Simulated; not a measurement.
# 1T-GeClBr bilayer (AB) in a perpendicular field, part 3 of 3

Wanted: the out-of-plane response of the 1T-GeClBr bilayer (AB). A positive field points along +c.

Plane-wave DFT, PBE-D4, built-in PAW.

So far. Step 7 (Atoms held, field -0.3 V/Å): The dipole is -0.254 e·Å, -0.208 e·Å from its value without field, and the gap 2.420 eV.

## 8. Response, atoms held (continued)

Local field over the applied field, running mean. From the potentials at -0.1 and 0.1 V/Å; running mean over 2.5 Å. The local field over applied field by z:

| z (Å) | local field over applied field |
| --- | --- |
| 4.5 | 0.999 |
| 5.0 | 0.998 |
| 5.5 | 0.993 |
| 6.0 | 0.978 |
| 6.5 | 0.936 |
| 7.0 | 0.845 |
| 7.5 | 0.700 |
| 8.0 | 0.531 |
| 8.5 | 0.360 |
| 9.0 | 0.216 |
| 9.5 | 0.129 |
| 10.0 | 0.0947 |
| 10.5 | 0.0892 |
| 11.0 | 0.108 |
| 11.5 | 0.154 |
| 12.0 | 0.237 |
| 12.5 | 0.351 |
| 13.0 | 0.450 |
| 13.5 | 0.490 |
| 14.0 | 0.464 |
| 14.5 | 0.378 |
| 15.0 | 0.258 |
| 15.5 | 0.158 |
| 16.0 | 0.106 |
| 16.5 | 0.0897 |
| 17.0 | 0.0979 |
| 17.5 | 0.131 |
| 18.0 | 0.201 |
| 18.5 | 0.322 |
| 19.0 | 0.482 |
| 19.5 | 0.649 |
| 20.0 | 0.799 |
| 20.5 | 0.911 |
| 21.0 | 0.968 |
| 21.5 | 0.990 |
| 22.0 | 0.997 |
| 22.5 | 0.999 |
| 23.0 | 1.000 |

Electrons, planar mean, per unit field. Table of induced electron density by z:

| z (Å) | induced electron density (e/Å³ per V/Å) |
| --- | --- |
| 4.5 | 2.3e-6 |
| 5.0 | 8.2e-6 |
| 5.5 | 2.9e-5 |
| 6.0 | 9.6e-5 |
| 6.5 | 3.0e-4 |
| 7.0 | 8.5e-4 |
| 7.5 | 0.00210 |
| 8.0 | 0.00347 |
| 8.5 | 0.00227 |
| 9.0 | 9.7e-4 |
| 9.5 | 3.0e-4 |
| 10.0 | -3.6e-4 |
| 10.5 | -2.5e-4 |
| 11.0 | 3.1e-4 |
| 11.5 | -4.1e-4 |
| 12.0 | -9.6e-4 |
| 12.5 | -0.00203 |
| 13.0 | -0.00264 |
| 13.5 | -5.2e-4 |
| 14.0 | 0.00208 |
| 14.5 | 0.00283 |
| 15.0 | 0.00137 |
| 15.5 | 5.8e-4 |
| 16.0 | -1.8e-4 |
| 16.5 | -3.6e-4 |
| 17.0 | 2.1e-4 |
| 17.5 | 1.3e-5 |
| 18.0 | -8.1e-4 |
| 18.5 | -0.00164 |
| 19.0 | -0.00302 |
| 19.5 | -0.00273 |
| 20.0 | -0.00124 |
| 20.5 | -4.4e-4 |
| 21.0 | -1.4e-4 |
| 21.5 | -4.0e-5 |
| 22.0 | -1.1e-5 |
| 22.5 | -2.9e-6 |
| 23.0 | -7.6e-7 |

The smaller of the gaps on the path and on the k-mesh, counted as 0 under 0.03 eV. The gap by applied field:

| applied field (V/Å) | gap (eV) |
| --- | --- |
| -0.300 | 2.42 |
| -0.100 | 2.47 |
| 0.000 | 2.32 |
| 0.100 | 2.16 |
| 0.500 | 1.52 |

By hand: between -0.1 and 0.1 V/Å the dipole changes by 0.1387 e·Å, a slope of 0.6936 e·Å²/V. A perfect conductor of thickness t has p = ε₀AEt, so t = 180.95 × 0.6936 / 13.685 = 9.17 Å (e/ε₀ = 180.95 V·Å, A in Å²).

The induced dipole is that of a conductor 9.17 Å thick.

## 9. Varying the input

This step: plane-wave DFT, PBE-D4, built-in PAW.

A run with a changed input: it repeats the earlier run at 0.1 V/Å with efield.dipole_correction from true to false.

Contents of input.yaml:

```yaml
crystal:
  lattice:
    - [3.9751102205, 0.0, 0.0]
    - [-1.9875551103, 3.4425464338, 0.0]
    - [0.0, 0.0, 27.3625994976]
  atoms:
    - { symbol: Br, position: [0.6666666667, 0.3333333333, 0.3289161178] }
    - { symbol: Ge, position: [0.0, 0.0, 0.3903671322] }
    - { symbol: Cl, position: [0.3333333333, 0.6666666667, 0.4439349575] }
    - { symbol: Br, position: [0.0, 0.0, 0.5560523883] }
    - { symbol: Ge, position: [0.3333333333, 0.6666666667, 0.6173583958] }
    - { symbol: Cl, position: [0.6666666667, 0.3333333333, 0.6710838822] }
kpoints:
  mp_grid: { grid: [18, 18, 1] }
  band_path:
    path: [[0, 0, 0], [0.5, 0, 0], [0.33333333, 0.33333333, 0], [0, 0, 0]]
    npoints: 16
hamiltonian:
  xc: pbe
  dispersion: d4
scf:
  occupations: { method: fermi_dirac, width: 0.02585 }
  convergence: { dr2_threshold: 1.0e-10 }
efield:
  axis: 3
  dipole_correction: false
  ramp_position: 0.97
  ramp_width: 0.06
  amplitude: 0.1
output:
  write_potential: true
  write_density: true
  volumetric_format: npy
```

Run with:

```
$ dft run input.yaml --threads 4 --pin off --max-ram 6144MiB --backend cpu --events-out ev --progress --plain --runs-dir out
```

Numbers of over 12 decimals in the logs are rounded to 6 here.

What it wrote:

```text
[...]
Crystal: 6 atoms, lattice volume = 374.444 Å³
Basis set: ecut = 420 eV, 7363 PW (Γ)
Bands: 34, of which v1, the nominal top of the filled ones, is band 28 counted from 1 (27 counted from 0)
Symmetry: 6 space group operations
[...]
k-points: 37 of 324 (time reversal used)
[...]
SCF iter   1: F=—  HF=-16320.659242 eV  |F-HF|=—  |Δ(HF+E_count)|=         —  Δρ=1.73e-3  dr2=7.31e-2  ethr=1.77e-3  p=-0.030 e·Å  V_vac-E_F(+/−)=6.93/4.39 eV  ⟨swp⟩=11.9  Hψ=6480  notcnv=0
[...]
SCF iter  11: F=-16320.648530 eV  HF=-16320.648530 eV  |F-HF|=2.36e-11  |Δ(HF+E_count)|=  3.86e-10  Δρ=6.16e-8  dr2=4.56e-11  ethr=1.00e-12  p=0.035 e·Å  V_vac-E_F(+/−)=6.72/4.25 eV  ⟨swp⟩=8.9  Hψ=3274  notcnv=0
[...]
SCF 1 converged in 11 iterations: F = -16320.648530 eV  dr2 = 4.56e-11
[...]
SCF converged after 11 iterations
Free energy (F): -16320.648530 eV
[...]
Internal energy: -16320.648530 eV  (E = F + TS)
E sigma→0 (E₀):  -16320.648530 eV
Fermi energy:    -1.078420 eV
Dipole field:    D = 0.016757 V/Å  (p = 0.034676 e·Å, saw-weighted)
Work function:   not extracted (applied field tilts the vacuum); planar V_es + V_field profile in the machine report
[...]
--- Band table (eV; the first three rows and the last of 37) ---
  k-point 0: bands = [... 24 lower, -3.2197, -3.2197, -3.2150, -2.5034, -0.0544, 0.4544, 1.1869, 1.1869, ... 2 higher]
  k-point 1: bands = [... 24 lower, -3.3771, -3.2268, -3.0349, -2.4393, 0.0555, 0.5594, 1.1524, 1.2186, ... 2 higher]
  k-point 2: bands = [... 24 lower, -3.5617, -3.2488, -2.8401, -2.3209, 0.3113, 0.8020, 1.1092, 1.3054, ... 2 higher]
  k-point 36: bands = [... 24 lower, -3.7971, -3.7400, -2.7086, -2.2292, 1.5550, 1.6761, 2.1036, 2.1872, ... 2 higher]
```

It took 18 s on 4 threads of Intel Xeon Platinum 8259CL at 2.50GHz (Skylake/Cascade Lake), shared host; peak memory 1 GiB.

| quantity | this run | earlier run | difference |
| --- | --- | --- | --- |
| dipole along the normal (e·Å) | 0.03468 | 0.02305 | 0.012 |
| gap along the path (eV) | 2.138 | 2.164 | -0.027 |
| smallest direct gap along the path (eV) | 2.449 | 2.471 | -0.022 |
| gap on the k-mesh (eV) | 2.145 | 2.171 | -0.027 |

With the dipole correction off, the periodic images add a field of their own to the typed one.

What moves beyond 0.01 in its unit (for the dipole 0.5 % and 5e-5 e·Å): dipole along the normal (+0.0116 e·Å), gap along the path (-0.0268 eV), gap on the k-mesh (-0.0266 eV) and smallest direct gap along the path (-0.0216 eV).

These numbers are not those of the isolated slab.

## 10. Results

| Item | Value |
| --- | --- |
| gap without field | 2.32 eV |
| ionisation energy, upper face | 7.02 eV |
| electron affinity, upper face | 4.70 eV |
| step between the vacuum levels | 0.613 eV |
| equivalent conductor thickness, atoms held | 9.17 Å |

In words: The induced dipole equals that of a perfect conductor 9.17 Å thick, while the outer atoms lie 9.36 Å apart; an out-of-plane ε follows only once a thickness t is chosen, by 1 − 1/ε = 9.17 Å / t. The two faces differ: the vacuum level above lies 0.61 eV higher than the one below. The gap goes from 2.32 eV to 1.52 eV at 0.5 V/Å. With the field reversed the gap is 2.42 eV at -0.3 V/Å. Semilocal functionals give gaps that are too small, and excitons are not included. Spin-orbit coupling is left out.

[Logs are printed without paths, hosts, clocks, repeated set-up lines and the standing remarks that a program may print on its own settings, such as how far it seeks lower states.]

[Hosts, paths, dates, database ids (printed as entryN), source tags and the programs' standing remarks are cut or masked in the printed files.]

[Maps of the electrostatic potential energy from the program leave out the sawtooth potential of an applied field or a dipole correction, so their vacuum need not be flat; planar profiles and work functions include it.]
